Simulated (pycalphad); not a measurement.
An equivalent pycalphad script:

```python
from pycalphad import Database, equilibrium, calculate, variables as v
import numpy as np
db = Database('COST507.tdb')
comps = ['W', 'AL', 'VA']
phases = ['AL12W', 'AL2W', 'AL4W', 'AL5W', 'AL77W23', 'AL7W3', 'BCC_A2', 'FCC_A1', 'LIQUID']
eq = equilibrium(db, comps, phases, {v.X('AL'): 0.514, v.T: np.arange(3050, 499, -75), v.P: 101325, v.N: 1}, output=['HM', 'SM'])
```

All values are pycalphad results on the COST 507 light-alloy database (1999) (1 atm), not direct measurements. No gas phase is included, though pure Al would boil below 2777 °C. The data set is of 1999 and partly superseded. Amounts are mole fractions of atoms. Diffusion is slow at the low end, where real alloys seldom reach equilibrium.

Results at three of the temperatures:

```
T = 1775.00 K, P = 101325 Pa, N = 1 mol of atoms
G = -106788 J/mol, H = 45912 J/mol, S = 86.03 J/(mol K)  (SER reference)
chemical potentials (J/mol): W -102921, Al -110443
phase             fraction       x(W)      x(Al)
AL2W                0.7226     0.3333     0.6667
BCC_A2              0.2774     0.8837     0.1163
```

```
T = 1700.00 K, P = 101325 Pa, N = 1 mol of atoms
G = -100387 J/mol, H = 43520 J/mol, S = 84.65 J/(mol K)  (SER reference)
chemical potentials (J/mol): W -96995, Al -103594
phase             fraction       x(W)      x(Al)
AL2W                0.7160     0.3333     0.6667
BCC_A2              0.2840     0.8710     0.1290
```

```
T = 1625.00 K, P = 101325 Pa, N = 1 mol of atoms
G = -94092 J/mol, H = 41117 J/mol, S = 83.21 J/(mol K)  (SER reference)
chemical potentials (J/mol): W -91182, Al -96842
phase             fraction       x(W)      x(Al)
AL2W                0.7066     0.3333     0.6667
BCC_A2              0.2934     0.8536     0.1464
```

Changes of the phase set, refined by bisection:

```
T (°C)      phases above      phases below
------  ----------------  ----------------
1652.5   BCC_A2 + LIQUID     AL2W + BCC_A2
1329.5     AL2W + BCC_A2    AL7W3 + BCC_A2
1306.9    AL7W3 + BCC_A2  AL77W23 + BCC_A2
1297.9  AL77W23 + BCC_A2     AL4W + BCC_A2
```

Database names, with the compositions (at.%) that they take in these runs: AL2W: Al 67 W 33; AL4W: Al 80 W 20. BCC_A2 is bcc.
